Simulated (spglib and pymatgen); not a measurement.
PrB2Ru3 structure problem

A powder of PrB2Ru3 is hexagonal.

Simulated powder pattern, Cu Kα, λ = 1.54184 Å (kinematic, ideal powder, no thermal factors, no anomalous dispersion; the 18 strongest lines at most, above 1 %, up to 2θ = 90°):

```
2θ (°)  I/Imax (%)
------  ----------
18.34          1.8
29.26          7.7
32.04          2.2
34.75           68
37.17          100
43.94           42
47.99           15
58.87           29
60.68          8.4
65.46           12
67.01           18
73.35           26
74.75          2.8
77.75           13
79.20           11
86.57          2.5
```

Problem. Index the lines and give the lattice centring and cell parameters.

Solution. Centring P, a = b = 5.586 Å, c = 3.052 Å, α = β = 90.00°, γ = 120.00°. Lines: 18.34° (1 0 -1 0), 29.26° (0001), 32.04° (1 1 -2 0), 34.75° (1 0 -1 1), 37.17° (2 0 -2 0), 43.94° (1 1 -2 1), 47.99° (2 0 -2 1), 58.87° (2 1 -3 1), 60.68° (0002), 65.46° (3 0 -3 1), 67.01° (2 2 -4 0), 73.35° (2 0 -2 2), 74.75° (2 2 -4 1), 77.75° (3 1 -4 1), 79.20° (4 0 -4 0), 86.57° (4 0 -4 1). The structure behind the pattern has space group P6/mmm (No. 191); the lines alone need not fix it.

The structure is the DFT-relaxed one (GGA, GGA+U or r2SCAN) of Materials Project entry mp-5939. Worked out with spglib and pymatgen to 0.01 Å.
